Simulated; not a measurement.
**BaNaLaWO6 (F-43m): the dielectric response by several routes**

How strongly does BaNaLaWO6 (F-43m) screen? Routes: perturbation theory, a sum over states and the RPA step of G0W0.

Main program and level: unnamed code; linear response on PBE, plane waves, PAW.

### 1. Set-up

The structure is cubic, space group F-43m (No. 216). Conventional cell: a = 8.647 Å, b = 8.647 Å, c = 8.647 Å, α = 90.00°, β = 90.00°, γ = 90.00°. Nearest to Na lie 12 O at 3.07 Å. Nearest to Ba lie 12 O at 3.07 Å. La has 6 O at 2.38 Å nearest. Nearest to W lie 6 O at 1.94 Å. Nearest to O lie 1 W at 1.94 Å and 1 La at 2.38 Å and 2 Ba at 3.07 Å and 2 Na at 3.07 Å. Farther neighbours and most contacts between anions are not listed.

Structure file:

```cif
data_structure
_symmetry_space_group_name_H-M 'P 1'
_symmetry_Int_Tables_number 1
_cell_length_a 6.1147
_cell_length_b 6.1147
_cell_length_c 6.1147
_cell_angle_alpha 60.000
_cell_angle_beta 60.000
_cell_angle_gamma 60.000
_cell_volume 161.66
loop_
_atom_site_label
_atom_site_type_symbol
_atom_site_fract_x
_atom_site_fract_y
_atom_site_fract_z
_atom_site_occupancy
Na1 Na 0.75000 0.75000 0.75000 1
Ba2 Ba 0.25000 0.25000 0.25000 1
La3 La 0.00000 0.00000 0.00000 1
W4 W 0.50000 0.50000 0.50000 1
O5 O 0.72448 0.27552 0.27552 1
O6 O 0.27552 0.72448 0.72448 1
O7 O 0.72448 0.72448 0.27552 1
O8 O 0.27552 0.27552 0.72448 1
O9 O 0.27552 0.72448 0.27552 1
O10 O 0.72448 0.27552 0.72448 1
```

The cell is the Materials Project's (PBE, PBE+U or r2SCAN) relaxed one; the ions were relaxed with PBE or PBE+U in the database cell. Spin-orbit coupling is left out unless a step names it.

### 2. Response to a homogeneous field

ε∞ sets how strongly the crystal screens. Perturbation theory gives it with local fields and without a sum over empty bands.

This step: dielectric response by perturbation theory, PBE, plane waves, PAW; PAW set soft_1.

input.yaml

```yaml
crystal:
  lattice:
    - [0.0, 4.32373871, 4.32373871]
    - [4.32373871, 0.0, 4.32373871]
    - [4.32373871, 4.32373871, 0.0]
  atoms:
    - { symbol: Na, position: [0.75, 0.75, 0.75] }
    - { symbol: Ba, position: [0.25, 0.25, 0.25] }
    - { symbol: La, position: [0.0, 0.0, 0.0] }
    - { symbol: W, position: [0.5, 0.5, 0.5] }
    - { symbol: O, position: [0.7244845028, 0.2755154972, 0.2755154972] }
    - { symbol: O, position: [0.2755154972, 0.7244845028, 0.7244845028] }
    - { symbol: O, position: [0.7244845028, 0.7244845028, 0.2755154972] }
    - { symbol: O, position: [0.2755154972, 0.2755154972, 0.7244845028] }
    - { symbol: O, position: [0.2755154972, 0.7244845028, 0.2755154972] }
    - { symbol: O, position: [0.7244845028, 0.2755154972, 0.7244845028] }
kpoints:
  mp_grid: { grid: [4, 4, 4] }
hamiltonian:
  xc: pbe
  pseudopotentials: { kind: paw, paw: { folder: soft_1 } }
scf:
  occupations: { method: fixed }
dielectric: {}
```

Run with:

```bash
> dft run input.yaml --threads 2 --pin off --max-ram 92160MiB --backend cuda --events-out ev --progress --plain --runs-dir out --devices 1 --max-vram 13GiB
```

Numbers of over 12 decimals in the logs are rounded to 6 here.

Log:

```text
GPUs: using 1 of 1 available (devices: 1).
Engine: dft, x86_64-unknown-linux-gnu
Pseudopotentials: kind: paw
Pseudopotential: Na, paw, valence charge 9, recommended cutoff 420 eV (normal), soft_1/Na.paw
Pseudopotential: Ba, paw, valence charge 10, recommended cutoff 420 eV (normal), soft_1/Ba.paw
Pseudopotential: La, paw, valence charge 11, recommended cutoff 420 eV (normal), soft_1/La.paw
Pseudopotential: W, paw, valence charge 14, recommended cutoff 420 eV (normal), soft_1/W.paw
Pseudopotential: O, paw, valence charge 6, recommended cutoff 420 eV (normal), soft_1/O.paw
Functional definition: PBE
  parameter kappa = 0.804
  parameter beta = 0.066725
  exchange = pbe_x(kappa = kappa, mu = beta*pi^2/3)
  correlation = pbe_c(beta = beta)
device memory: the entry about to start is reckoned to put 2.6 GiB on a device that reports 37.7 GiB free (of which the cap on the GPU budget leaves the run 13.0 GiB)
GPU FFT provider: cuFFT
GPU libraries: cuBLAS 13.8.2, cuFFT 12.4.0, cuSOLVER 12.3.4
Crystal: 10 atoms, lattice volume = 161.662 Å³
Basis set: ecut = 420 eV, 3143 PW (Γ), exchange–correlation on 90×90×90 points (8 copies of the dense FFT grid, shifted against one another)
Bands: 50, of which v1, the nominal top of the filled ones, is band 40 counted from 1 (39 counted from 0)
Symmetry: 24 space group operations
k-points: 18 of 64 (irreducible under 4 space group operations, time reversal used)
Non-local potential: Na, projectors of the file, l = 0: 3, l = 1: 2, l = 2: 1
Non-local potential: Ba, projectors of the file, l = 0: 3, l = 1: 2, l = 2: 2, l = 3: 2
Non-local potential: La, projectors of the file, l = 0: 3, l = 1: 2, l = 2: 2, l = 3: 3
Non-local potential: W, projectors of the file, l = 0: 3, l = 1: 2, l = 2: 2, l = 3: 1
Non-local potential: O, projectors of the file, l = 0: 2, l = 1: 2, l = 2: 1
PAW form: soft (Blöchl's): semilocal exchange-correlation on the pseudo side does not see the compensation charge
PAW one-centre angular grid: Na, 110 points (default); XC on 64 Gauss nodes
PAW one-centre angular grid: Ba, 194 points (default); XC on 64 Gauss nodes
PAW one-centre angular grid: La, 590 points (default); XC on 64 Gauss nodes
PAW one-centre angular grid: W, 590 points (default); XC on 64 Gauss nodes
PAW one-centre angular grid: O, 110 points (default); XC on 64 Gauss nodes
Initial density: superposition of atomic densities (chi_scale 0.1, normalization cell, long waves kept (reshape's long-wave potential 0.02 eV rms))
Initial wavefunctions: pseudopotential atomic-orbital guess
GPU buffer pool allocated for 91125 grid points (all kernels)
GPU transforms: local potential and band sums: pruned to the plane-wave sphere, on 45×45×45
Functional: x = pbe(κ = 0.804, μ = 0.219515), c = pbe(β = 0.066725)
SCF iter   1: F=—  HF=-27497.358844 eV  |F-HF|=—  |Δ(HF+E_count)|=         —  Δρ=1.00e-1  dr2=5.02e1  ethr=3.10e-3  ⟨swp⟩=4.0  Hψ=2807  notcnv=0  defer=64
preconditioner: auto → Resta (q_TF=auto, 2.426 Å⁻¹)  ε∞=6.5  [insulator: Δε(μ)=1.084 eV  Ē_g=9.604 eV  n_scr=50 (ndim 8)  ℏωp=22.6 eV  f_vac=0.000  ε∞_Penn≈6.5]
SCF iter   2: F=—  HF=-27489.036562 eV  |F-HF|=—  |Δ(HF+E_count)|=    8.32e0  Δρ=4.32e-2  dr2=3.85e0  ethr=3.10e-3  ⟨swp⟩=4.8  Hψ=2370  notcnv=0  defer=124
SCF iter   3: F=—  HF=-27488.341863 eV  |F-HF|=—  |Δ(HF+E_count)|=   6.95e-1  Δρ=2.35e-2  dr2=7.05e-1  ethr=3.10e-3  ⟨swp⟩=3.1  Hψ=1583  notcnv=0  defer=126
SCF iter   4: F=—  HF=-27488.238747 eV  |F-HF|=—  |Δ(HF+E_count)|=   1.03e-1  Δρ=1.05e-2  dr2=2.41e-1  ethr=8.81e-4  ⟨swp⟩=2.6  Hψ=1286  notcnv=0  defer=131
SCF iter   5: F=—  HF=-27488.219054 eV  |F-HF|=—  |Δ(HF+E_count)|=   1.97e-2  Δρ=2.86e-3  dr2=2.70e-2  ethr=3.01e-4  ⟨swp⟩=3.0  Hψ=1391  notcnv=0  defer=130
SCF iter   6: F=—  HF=-27488.223901 eV  |F-HF|=—  |Δ(HF+E_count)|=   4.85e-3  Δρ=7.49e-4  dr2=2.50e-3  ethr=3.37e-5  ⟨swp⟩=2.7  Hψ=1497  notcnv=0  defer=138
SCF iter   7: F=—  HF=-27488.223756 eV  |F-HF|=—  |Δ(HF+E_count)|=   1.45e-4  Δρ=3.31e-4  dr2=3.03e-4  ethr=3.13e-6  ⟨swp⟩=2.3  Hψ=1543  notcnv=0  defer=135
SCF iter   8: F=—  HF=-27488.223594 eV  |F-HF|=—  |Δ(HF+E_count)|=   1.62e-4  Δρ=1.51e-4  dr2=4.43e-5  ethr=3.79e-7  ⟨swp⟩=2.0  Hψ=1464  notcnv=0  defer=133
SCF iter   9: F=—  HF=-27488.223527 eV  |F-HF|=—  |Δ(HF+E_count)|=   6.75e-5  Δρ=4.10e-5  dr2=2.61e-6  ethr=5.54e-8  ⟨swp⟩=2.0  Hψ=1463  notcnv=0  defer=124
SCF iter  10: F=—  HF=-27488.223729 eV  |F-HF|=—  |Δ(HF+E_count)|=   2.02e-4  Δρ=1.42e-5  dr2=3.51e-7  ethr=3.26e-9  ⟨swp⟩=2.0  Hψ=1550  notcnv=0  defer=124
SCF iter  11: F=—  HF=-27488.223729 eV  |F-HF|=—  |Δ(HF+E_count)|=   8.86e-8  Δρ=3.23e-6  dr2=2.12e-8  ethr=4.39e-10  ⟨swp⟩=2.0  Hψ=1442  notcnv=0  defer=124
SCF iter  12: F=—  HF=-27488.223729 eV  |F-HF|=—  |Δ(HF+E_count)|=   3.07e-8  Δρ=1.02e-6  dr2=2.03e-9  ethr=2.65e-11  ⟨swp⟩=2.0  Hψ=1492  notcnv=0  defer=124
SCF iter  13: F=—  HF=-27488.223729 eV  |F-HF|=—  |Δ(HF+E_count)|=   2.26e-9  Δρ=8.61e-7  dr2=1.11e-9  ethr=2.54e-12  ⟨swp⟩=2.0  Hψ=1386  notcnv=0  defer=124
SCF iter  14: F=-27488.223729 eV  HF=-27488.223729 eV  |F-HF|=1.82e-11  |Δ(HF+E_count)|=  1.96e-10  Δρ=1.79e-7  dr2=4.23e-11  ethr=1.00e-12  ⟨swp⟩=12.9  Hψ=4704  notcnv=0
SCF 1 converged in 14 iterations: F = -27488.223729 eV  dr2 = 4.23e-11
  greatest PAW one-centre occupation: 1.000 electrons in one spin orbital (limit 2), on the W atom at site 3 (counted from 0), in its partial waves of l = 0
the response reads at least the filled bands of the reference SCF and the lowest empty band at each k-point, and that SCF's band table does not vouch for those bands. The notice of the band table in this run's record says why
device memory: the entry about to start is reckoned to put 1.0 GiB on a device that reports 39.2 GiB free (of which the cap on the GPU budget leaves the run 13.0 GiB)
NSCF: frozen V_eff on 1 k-points
device memory: the entry about to start is reckoned to put 0.1 GiB (of the 0.2 GiB reckoned in all, the device holds 0.1 GiB already) on a device that reports 39.7 GiB free (of which the cap on the GPU budget leaves the run 13.0 GiB)
device memory: the entry about to start is reckoned to put 1.7 GiB (of the 1.7 GiB reckoned in all, the device holds 0.1 GiB already) on a device that reports 39.7 GiB free (of which the cap on the GPU budget leaves the run 12.9 GiB)
DFPT response loops at Γ: preconditioner auto → Resta (q_TF=auto, 2.426 Å⁻¹)  ε∞=4.9 (no band partly filled); β = 1.00, the filter's whole step (`scf.mixing.beta` (0.50) is not read by the response loops at its default; to damp them type it under 1.00, their step now; it binds the ground state too); Broyden in place of MSR1
── the response to a field inside a basis, on 4×4×4 k-points: an SCF that follows is theirs, and a resumed run solves both again ──
device memory: the entry about to start is reckoned to put 0.4 GiB on a device that reports 30.6 GiB free (of which the cap on the GPU budget leaves the run 12.9 GiB)
GPU FFT provider: cuFFT
GPU libraries: cuBLAS 13.8.2, cuFFT 12.4.0, cuSOLVER 12.3.4
Bands: 41, of which v1, the nominal top of the filled ones, is band 40 counted from 1 (39 counted from 0)
k-points: 10 of 64 (irreducible under 6 space group operations, time reversal used)
Initial density: handed on by an earlier stage of this run
Initial wavefunctions: pseudopotential atomic-orbital guess (no wavefunctions were taken with the density)
GPU buffer pool allocated for 91125 grid points (all kernels)
GPU transforms: band sums: pruned to the plane-wave sphere, on 45×45×45
Eigensolver: Dense (10 Hₖ)
SCF iter   1: F=—  HF=-27487.947697 eV  |F-HF|=—  |Δ(HF+E_count)|=         —  Δρ=5.05e-4  dr2=1.40e-4  ethr=1.00e-1
preconditioner: auto → Resta (q_TF=auto, 2.426 Å⁻¹)  ε∞=5.4  [insulator: Δε(μ)=2.683 eV  Ē_g=11.341 eV  n_scr=50 (ndim 8)  ℏωp=23.7 eV  f_vac=0.055  ε∞_Penn≈5.4]
SCF iter   2: F=—  HF=-27487.947746 eV  |F-HF|=—  |Δ(HF+E_count)|=   4.87e-5  Δρ=2.57e-4  dr2=5.61e-5  ethr=1.75e-7
SCF iter   3: F=—  HF=-27487.947773 eV  |F-HF|=—  |Δ(HF+E_count)|=   2.73e-5  Δρ=1.51e-4  dr2=2.49e-5  ethr=7.01e-8
SCF iter   4: F=—  HF=-27487.947770 eV  |F-HF|=—  |Δ(HF+E_count)|=   3.61e-6  Δρ=1.82e-5  dr2=7.35e-7  ethr=3.12e-8
SCF iter   5: F=—  HF=-27487.947770 eV  |F-HF|=—  |Δ(HF+E_count)|=   3.12e-7  Δρ=7.23e-6  dr2=1.51e-7  ethr=9.19e-10
SCF iter   6: F=-27487.947770 eV  HF=-27487.947770 eV  |F-HF|=1.00e-9  |Δ(HF+E_count)|=   6.37e-8  Δρ=1.71e-6  dr2=1.11e-8  ethr=1.89e-10
SCF 1 converged in 6 iterations: F = -27487.947770 eV  dr2 = 1.11e-8
device memory: the entry about to start is reckoned to put 0.1 GiB on a device that reports 30.4 GiB free (of which the cap on the GPU budget leaves the run 12.9 GiB)
device memory: the entry about to start is reckoned to put 2.1 GiB on a device that reports 30.2 GiB free (of which the cap on the GPU budget leaves the run 12.7 GiB)
DFPT response loops at Γ: preconditioner auto → Resta (q_TF=auto, 2.426 Å⁻¹)  ε∞=4.7 (no band partly filled); β = 1.00, the filter's whole step (`scf.mixing.beta` (0.50) is not read by the response loops at its default; to damp them type it under 1.00, their step now; it binds the ground state too); Broyden in place of MSR1
SCF converged after 14 iterations
Free energy (F): -27488.223729 eV
Harris-Foulkes:  -27488.223729 eV  (|F-HF|=1.82e-11)
Internal energy: -27488.223729 eV  (E = F + TS)
E sigma→0 (E₀):  -27488.223729 eV
Fermi energy:    7.361218 eV
--- Per-component energies (eV) ---
  E_band       = -555.231053
  E_kinetic    = 1882.715346
  E_local      = -5600.534081  (includes V_loc(G=0)·N_el)
  E_nonlocal   = 746.274189
  E_hartree    = 2074.646420
  E_xc         = -1075.558284
  E_vxc        = -1099.997103  (∫ρ·V_xc dr)
  E_paw        = -20457.081967  (= ΣΔE_a)
  E_vpaw       = -632.986816  (= ΣTr[D̂ρ^β])
  E_aug_tail   = 0.004663  (compensation charges beyond the density's cutoff)
  E_ewald      = -5058.690013
  E_smearing   = -0.000000  (= −TS)
  E_closure    = 0.000000  (closes the sum)
  Σ components = -27488.223729   (vs F -27488.223729, Δ=0.00e0)
--- Band table (eV; the first three rows and the last of 18) ---
  k-point 0: bands = [... 36 lower, 6.7963, 7.3612, 7.3612, 7.3612, 10.0464, 10.0464, 10.0464, 11.3638, ... 6 higher]
  k-point 1: bands = [... 36 lower, 6.4750, 7.1976, 7.1976, 7.2402, 10.3492, 10.4383, 10.4383, 12.0216, ... 6 higher]
  k-point 2: bands = [... 36 lower, 6.5758, 7.0173, 7.0173, 7.0789, 10.7038, 10.8159, 10.8159, 12.4881, ... 6 higher]
  k-point 17: bands = [... 36 lower, 6.7051, 6.7615, 6.9927, 7.1356, 10.5800, 10.7318, 11.3392, 12.5703, ... 6 higher]
--- Dielectric response (ions clamped): 3 representative field directions + reference, inside a basis on a mesh of 64 k-points (Σ response iterations 18) ---
  ε∞ (high-frequency dielectric tensor):
        4.591341    -0.000000    -0.000000
       -0.000000     4.591341     0.000000
       -0.000000     0.000000     4.591341
  Born effective charges Z* (e; rows j = field, columns β = displacement):
    site 0:
         1.22490    0.00000    0.00000
        -0.00000    1.22490    0.00000
        -0.00000    0.00000    1.22490
    site 1:
         2.73857    0.00000    0.00000
        -0.00000    2.73857    0.00000
        -0.00000    0.00000    2.73857
    site 2:
         5.28177    0.00000    0.00000
        -0.00000    5.28177    0.00000
         0.00000    0.00000    5.28177
    site 3:
         8.15333    0.00000    0.00000
        -0.00000    8.15333    0.00000
        -0.00000    0.00000    8.15333
    site 4:
        -5.49451    0.00000    0.00000
        -0.00000   -1.60239   -0.23083
         0.00000   -0.23083   -1.60239
    site 5:
        -5.49451    0.00000    0.00000
        -0.00000   -1.60239    0.23083
        -0.00000    0.23083   -1.60239
    site 6:
        -1.60239    0.23083    0.00000
         0.23083   -1.60239    0.00000
        -0.00000   -0.00000   -5.49451
    site 7:
        -1.60239   -0.23083    0.00000
        -0.23083   -1.60239    0.00000
         0.00000   -0.00000   -5.49451
    site 8:
        -1.60239   -0.00000   -0.23083
        -0.00000   -5.49451   -0.00000
        -0.23083   -0.00000   -1.60239
    site 9:
        -1.60239    0.00000    0.23083
         0.00000   -5.49451    0.00000
         0.23083    0.00000   -1.60239
  Z* charge neutrality: 4.495e-3 e pre-enforcement
  solved inside a basis spanned on kpoints, on 4×4×4 k-points, its susceptibility summed on 8×8×8: ε∞ is read to err by 2.2e-2, Z* by 2.8e-2 e (field_mesh: kpoints solves on kpoints); Z* is corrected for what the basis lacks
```

The job ended after 43 s (1 × NVIDIA H100 80GB HBM3 (shared by 6 runs) with 2 threads of AMD EPYC 7R13 (Zen 3), shared host; peak memory 1.7 GiB; 59 s of CPU time).

The column dr2 measures how far the density is from self-consistency, as an energy; F and HF (Harris–Foulkes) agree once it is small.

This step gave:

```
stated error of ε∞ : 0.022
```

One over ε∞ averages 0.22, near the quarter of exact exchange in PBE0.

High-frequency dielectric tensor:

```
4.59 0.00 0.00
0.00 4.59 0.00
0.00 0.00 4.59
```

Born effective charge (e), principal values of the symmetric part by kind of site:

```csv
atom,atoms with these values,low,middle,high,mean
Na1,1,1.22,1.22,1.22,1.22
Ba2,1,2.74,2.74,2.74,2.74
La3,1,5.28,5.28,5.28,5.28
W4,1,8.15,8.15,8.15,8.15
O5,6,-5.49,-1.83,-1.37,-2.90
```

In full for Na1:

```
1.22 0.00 0.00
0.00 1.22 0.00
0.00 0.00 1.22
```

### 3. Independent-particle spectrum

The independent-particle spectrum shows where the oscillator strength lies, before excitons and local fields.

This step: independent-particle optics on PBE, plane waves, PAW; PAW set soft_1.

Changes to input.yaml since step 2:

```diff
@@ -17,3 +17,3 @@
 kpoints:
-  mp_grid: { grid: [4, 4, 4] }
+  mp_grid: { grid: [6, 6, 6] }
 hamiltonian:
@@ -23,2 +23,4 @@
   occupations: { method: fixed }
-dielectric: {}
+  n_extra_bands: 110
+output:
+  optics: { e_range: [0, 25], de: 0.1, sigma: 0.2 }
```

Log:

```text
[...]
GPUs: using 1 of 1 available (devices: 1).
[...]
GPU FFT provider: cuFFT
GPU libraries: cuBLAS 13.8.2, cuFFT 12.4.0, cuSOLVER 12.3.4
Crystal: 10 atoms, lattice volume = 161.662 Å³
Basis set: ecut = 420 eV, 3143 PW (Γ)
Bands: 150, of which v1, the nominal top of the filled ones, is band 40 counted from 1 (39 counted from 0)
Symmetry: 24 space group operations
[...]
k-points: 16 of 216 (time reversal used)
[...]
GPU buffer pool allocated for 91125 grid points (all kernels)
[...]
SCF iter   1: F=—  HF=-27497.361165 eV  |F-HF|=—  |Δ(HF+E_count)|=         —  Δρ=1.00e-1  dr2=5.02e1  ethr=3.10e-3  ⟨swp⟩=4.0  Hψ=8651  notcnv=0  defer=1650
[...]
SCF iter  13: F=-27488.223705 eV  HF=-27488.223705 eV  |F-HF|=7.28e-12  |Δ(HF+E_count)|=  7.28e-12  Δρ=4.21e-8  dr2=2.17e-12  ethr=1.00e-12  ⟨swp⟩=13.7  Hψ=20729  notcnv=0
SCF 1 converged in 13 iterations: F = -27488.223705 eV  dr2 = 2.17e-12
[...]
Optics k sum: 0 of 16 k-points
Optics k sum: 1 of 16 k-points
[...]
Optics k sum: 16 of 16 k-points
[...]
SCF converged after 13 iterations
Free energy (F): -27488.223705 eV
[...]
Internal energy: -27488.223705 eV  (E = F + TS)
E sigma→0 (E₀):  -27488.223705 eV
Fermi energy:    7.360984 eV
[...]
--- Band table (eV; the first three rows and the last of 16) ---
  k-point 0: bands = [... 36 lower, 6.7961, 7.3610, 7.3610, 7.3610, 10.0464, 10.0464, 10.0464, 11.3637, ... 106 higher]
  k-point 1: bands = [... 36 lower, 6.6120, 7.2813, 7.2813, 7.3035, 10.1922, 10.2466, 10.2466, 11.6888, ... 106 higher]
  k-point 2: bands = [... 36 lower, 6.4998, 7.1096, 7.1096, 7.1674, 10.5191, 10.6265, 10.6265, 12.3353, ... 106 higher]
  k-point 15: bands = [... 36 lower, 6.6309, 6.7948, 6.8854, 7.2280, 10.2819, 11.0085, 11.3400, 12.5513, ... 106 higher]
```

Run time: 29 s. Hardware: 1 × NVIDIA H100 80GB HBM3 (shared by 6 runs) with 2 threads; peak memory 2.2 GiB.

Numbers from this step:

```yaml
eps_infinity_without_local_fields_xx_yy_zz: 4.985, 4.985, 4.985
electrons_in_the_f_sum_xx_yy_zz: 58.33, 58.33, 58.33
bands_in_the_explicit_sum_the_static_value_is_completed_to_all_bands: 150
```

The sum gives ε∞ = 4.99 without local fields.

The ε₂, xx=yy=zz has structure finer than the step of the table below, so its rows give means over 1 eV, whole bins alone (the curve runs from 0 to 25 eV). Peaks (eV: height): 4.3: 8.78, 6.5: 4.86, 9.1: 4.36, 17.4: 3.61, 19.0: 3.36.

Independent particles, no local fields, Gaussian width 0.2 eV. The ε₂, xx=yy=zz by photon energy; means over each step:

photon energy (eV), ε₂, xx=yy=zz and a bar:
```
        2       0.00 
        3       0.46 ##
        4       6.08 ##############################
        5       3.72 ##################
        6       3.34 ################
        7       3.97 ####################
        8       3.84 ###################
        9       4.13 ####################
       10       3.22 ################
       11       1.82 #########
       12       1.13 ######
       13       0.91 ####
       14       1.00 #####
       15       1.19 ######
       16       1.28 ######
       17       2.72 #############
       18       1.86 #########
       19       2.77 ##############
       20       1.58 ########
       21       1.00 #####
       22       0.90 ####
       23       0.75 ####
       24       0.86 ####
```

[end of part 1 of 2]

[Paths, hosts, dates, memory and timing lines, banners, echoed tables and standing remarks are left out of the program output.]

[Logs are printed without paths, hosts, clocks, repeated set-up lines and the standing remarks that a program may print on its own settings, such as how far it seeks lower states.]

[Runs of the session that timed out or met a known fault of the program may be left out.]

[Cells called generated may have been cut or substituted from an entry of the Crystallography Open Database or the Materials Project.]

[Hosts, paths, dates, database ids (printed as entryN), source tags and the programs' standing remarks are cut or masked in the printed files.]
